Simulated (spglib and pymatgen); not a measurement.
```
CELL_PARAMETERS angstrom
      4.03661     0.00000     0.00000
     -2.01831     3.49581     0.00000
      0.00000     0.00000     6.35245
ATOMIC_POSITIONS crystal
  Tm 0.00000 0.00000 0.79974
  Cu 0.66667 0.33333 0.18461
  Se 0.33333 0.66667 0.07028
  Se 0.66667 0.33333 0.56628
```

Problem. Give the reciprocal lattice vectors (with 2π) and the volume of the Brillouin zone.

Solution. rows in 1/Å:
```
1.5565  0.8987  0.0000
0.0000  1.7973  0.0000
0.0000  0.0000  0.9891
```

Zone volume 2.767 Å⁻³.

Problem. Reduce the Γ-centred 12×12×8 Monkhorst–Pack mesh by symmetry and time reversal: how many points are left?

Solution. 131 of 1152.

The structure is the DFT-relaxed one (GGA, GGA+U or r2SCAN) of Materials Project entry mp-36209. (spglib and pymatgen; tolerance 0.01 Å.)
